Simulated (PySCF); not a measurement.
Bonds broken one at a time in the series Si F-Cl. Isolated molecules, 0 K electronic values unless said otherwise. Strings in code marks are SMILES.

Method: B3LYP-D3(BJ)/def2-TZVP in PySCF. B3LYP has the VWN-RPA correlation part, as in Gaussian. 

```json
[
 {"species": "whole molecule (`F[Si](F)(F)F`)", "dipole moment (D)": "0.00"},
 {"species": "radical fragment (`F[Si](F)F`)", "dipole moment (D)": "1.22"},
 {"species": "radical fragment (`[F]`)", "dipole moment (D)": "0.00"},
 {"species": "whole molecule (`F[Si](F)(F)Cl`)", "dipole moment (D)": "0.66"},
 {"species": "radical fragment (`F[Si](F)Cl`)", "dipole moment (D)": "?"},
 {"species": "radical fragment (`[Cl]`)", "dipole moment (D)": "0.00"},
 {"species": "whole molecule (`Cl[Si](Cl)(Cl)Cl`)", "dipole moment (D)": "0.00"}
]
```

Question: Complete the blanks.

Answer: 
- radical fragment (`F[Si](F)Cl`), dipole moment (D): 1.07
